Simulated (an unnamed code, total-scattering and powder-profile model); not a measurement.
## What differs between two samples of AgS3Br?

Space group Cmmm (no. 65), a = 4.7864 Å, b = 9.1765 Å, c = 5.2729 Å.

```
site  atom    x    y    z
  2a    Ag    0    0    0
  2c    Br  1/2    0  1/2
  4e     S  3/4  1/4    0
  2d     S    0    0  1/2
```

A made-up structure: cell and coordinates come from a r2SCAN relaxation of a made-up starting structure.

Simulated profile: kinematic lines, pseudo-Voigt shape with a Gaussian part from the instrument and a Lorentzian part 0.9λ/(D cos θ) + 4ε tan θ from the sample; no absorption or asymmetry.

Set-up: Cu Kα1+Kα2 X-rays, λ = 1.5406 Å (Kα1); 10° to 70° in steps of 0.01°; instrument width H² = U tan²θ + V tan θ + W with U = 0.0217, V = -0.00334, W = 0.0104 deg²; strongest peak 100000 counts, Poisson noise, background 2 % of it at low angle.

Reference scan (large, strain-free, randomly oriented crystallites), peaks as picked:

```tsv
2θ (°)	height	FWHM (°)
16.812	15.6	0.113
19.343	63.3	0.118
20.931	17.2	0.120
25.731	12.0	0.133
26.960	100.0	0.135
33.985	40.1	0.154
34.781	3.5	0.153
37.555	8.6	0.165
38.864	31.1	0.167
39.245	24.6	0.253
39.361	24.0	0.053
40.240	4.2	0.169
41.407	2.1	0.178
42.575	36.5	0.178
42.962	1.7	0.146
46.078	2.6	0.195
49.409	1.9	0.204
51.533	5.9	0.200
52.861	16.6	0.144
52.991	8.6	0.031
53.420	0.7	0.142
55.549	29.3	0.152
55.688	14.1	0.033
56.414	8.3	0.084
```

Second sample, same set-up:

```
2θ (°)  height  FWHM (°)
16.812    19.5     0.199
19.345    73.8     0.222
20.930    19.7     0.225
25.746    13.3     0.236
26.966   100.0     0.283
33.999    36.3     0.348
34.778     4.7     0.163
37.570     8.3     0.309
38.917    31.6     0.145
39.281    33.8     0.841
40.260     5.3     0.199
41.428     2.9     0.243
42.610    29.5     0.423
46.113     2.1     0.423
49.423     1.6     0.416
51.556     4.7     0.378
52.889    11.9     0.505
55.591    21.6     0.617
56.552    11.2     0.372
61.566     4.0     0.589
64.168     3.3     0.611
66.679     2.8     0.687
68.685     2.5     0.656
```

Picked widths are read at half the prominence, so those of peaks with close neighbours or at the end of the range are artefacts.

With this source every line has a Kα2 partner of half the height 0.285° tan θ higher; where the pair is resolved both are picked and the widths read narrow. Widths of the Kα1 components of isolated lines, as a doublet fit would give them without noise (reference, second sample): 001 0.102° and 0.192°, 020 0.102° and 0.209°, 110 0.103° and 0.220°, 021 0.104° and 0.254°, 111 0.104° and 0.263°, 002 0.107° and 0.318°, 200 0.108° and 0.347°, 201 0.111° and 0.380°, 220 0.111° and 0.390°, 221 0.114° and 0.422°, 132 0.116° and 0.453°, 042 0.119° and 0.486°.

Q: Name the cause of the difference and estimate its size.

The peaks are wider. Take the Kα1 widths H, against H₀ of the reference:

| hkl | 2θ (°) | H (°) | H₀ (°) | β cos θ (10⁻³) | 4 sin θ |
| --- | --- | --- | --- | --- | --- |
| 001 | 16.80 | 0.192 | 0.102 | 2.381 | 0.584 |
| 020 | 19.33 | 0.209 | 0.102 | 2.728 | 0.672 |
| 110 | 20.92 | 0.220 | 0.103 | 2.946 | 0.726 |
| 021 | 25.72 | 0.254 | 0.104 | 3.598 | 0.890 |
| 111 | 26.95 | 0.263 | 0.104 | 3.765 | 0.932 |
| 002 | 33.98 | 0.318 | 0.107 | 4.704 | 1.169 |
| 200 | 37.55 | 0.347 | 0.108 | 5.177 | 1.287 |
| 201 | 41.40 | 0.380 | 0.111 | 5.680 | 1.414 |
| 220 | 42.57 | 0.390 | 0.111 | 5.833 | 1.452 |
| 221 | 46.07 | 0.422 | 0.114 | 6.283 | 1.565 |
| 132 | 49.41 | 0.453 | 0.116 | 6.710 | 1.672 |
| 042 | 52.86 | 0.486 | 0.119 | 7.143 | 1.780 |

With β = H − H₀²/H in radians, a Williamson–Hall line β cos θ = 0.9λ/D + 4ε sin θ has intercept 0.056×10⁻³ and slope 3.979×10⁻³, so no size broadening shows and ε ≈ 0.0040.

The simulation used microstrain 0.004.

Measured cost: 89 s on 4 threads of Arm Neoverse V1, shared host (unnamed code, cell relaxation, r2SCAN, AgS3Br, 5 atoms, k-mesh 6×6×6, cutoff 500 eV).

[Logs are printed without paths, hosts, clocks, repeated set-up lines and the standing remarks that a program may print on its own settings, such as how far it seeks lower states.]

[A formula made up here can match a known compound.]
